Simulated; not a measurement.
## Converging shifted k-point meshes: LaSF (P4mm, 6 atoms in the cell)

```xyz
6
Lattice="4.0284 0.0000 0.0000 0.0000 4.0284 0.0000 0.0000 0.0000 6.9280" Properties=species:S:1:pos:R:3 pbc="T T T"
La     0.0000     2.0142     5.3843
La     2.0142     0.0000     1.5936
S      2.0142     0.0000     4.5120
S      0.0000     2.0142     2.4159
F      2.0142     2.0142     0.0000
F      0.0000     0.0000     0.0000
```

Method: LDA (PW92), default PAW files made with PBE (plane waves).

Base settings: basis.ecutwfc = 420 eV; kpoints.mp_grid.grid = 6 6 4; hamiltonian.xc = lda; hamiltonian.pseudopotentials = {kind: paw} (the program's default PAW files); scf.occupations.method = fixed.

In this ladder: kpoints.mp_grid.shift = 0.5 0.5 0.5.

Shifted meshes do not hold Γ, so a gap read on them misses any band edge there.

Only quantities that move along the ladder and can be compared are tabulated.

The count of work is k-points × plane waves × bands × iterations; it is no time. Core times come from one kind of shared machine, to one figure; runs under 30 s give none.

The starting cell comes from a database of computed structures (which also holds hypothetical and non-ambient phases and stackings), without a prior relaxation at this level. Its lattice was rescaled by up to half a per cent. One atom was moved a little off its site on purpose. In the base run, with a pressure of about -4 GPa the cell is away from its equilibrium volume at this level. The program's pressure includes its estimate of the finite-basis (Pulay) stress.

| kpoints.mp_grid.grid | free energy less the last step's (meV/atom) | pressure (GPa) | largest difference of a force vector from the last step's (eV/Å) | gap on the mesh (eV) | count of work / last | core time / last (rough) |
|---|---|---|---|---|---|---|
| 2 2 1 | -92.40 | -5.46 | 0.511 | 3.423 | 0.0037 | – |
| 2 2 2 | -21.65 | -4.51 | 0.195 | 3.273 | 0.0037 | – |
| 3 3 2 | -3.70 | -4.35 | 0.015 | 2.733 | 0.011 | – |
| 4 4 2 | -1.35 | -4.30 | 0.008 | 2.348 | 0.011 | – |
| 4 4 3 | -0.32 | -4.28 | 0.002 | 2.240 | 0.022 | – |
| 5 5 3 | -0.13 | -4.28 | 0.000 | 2.003 | 0.044 | – |
| 6 6 4 | -0.01 | -4.28 | 0.000 | 1.807 | 0.044 | – |
| 7 7 4 | -0.01 | -4.27 | 0.000 | 1.720 | 0.074 | – |
| 8 8 5 | -0.01 | -4.27 | 0.000 | 1.623 | 0.11 | – |
| 9 9 5 | 0.01 | -4.27 | 0.000 | 1.582 | 0.17 | – |
| 10 10 6 | 0.01 | -4.27 | 0.000 | 1.530 | 0.17 | – |
| 11 11 6 | 0.00 | -4.27 | 0.000 | 1.508 | 0.23 | – |
| 12 12 7 | -0.01 | -4.27 | 0.000 | 1.477 | 0.31 | – |
| 13 13 8 | 0.00 | -4.27 | 0.000 | 1.454 | 0.41 | 0.8 |
| 14 14 9 | -0.01 | -4.27 | 0.000 | 1.437 | 0.52 | 0.8 |
| 16 16 10 | 0.00 | -4.27 | 0.000 | 1.417 | 0.67 | 1 |
| 18 18 11 | 0.00 | -4.27 | 0.000 | 1.403 | 1.0 | 1 |

Coarsest kpoints.mp_grid.grid that holds the forces within 0.005 eV/Å of the last step, with all finer ones: 4 4 3, at 0.022 of the last step's count of work; the step before is off by 0.008 eV/Å.

Coarsest kpoints.mp_grid.grid that holds the pressure within 1 GPa of the last step, with all finer ones: 2 2 2, at 0.0037 of the last step's count of work; the step before is off by 1.2 GPa.

Coarsest kpoints.mp_grid.grid that holds the free energy within 1 meV/atom of the last step, with all finer ones: 4 4 3, at 0.022 of the last step's count of work; the step before is off by 1.4 meV/atom.

Keys are those of the program.
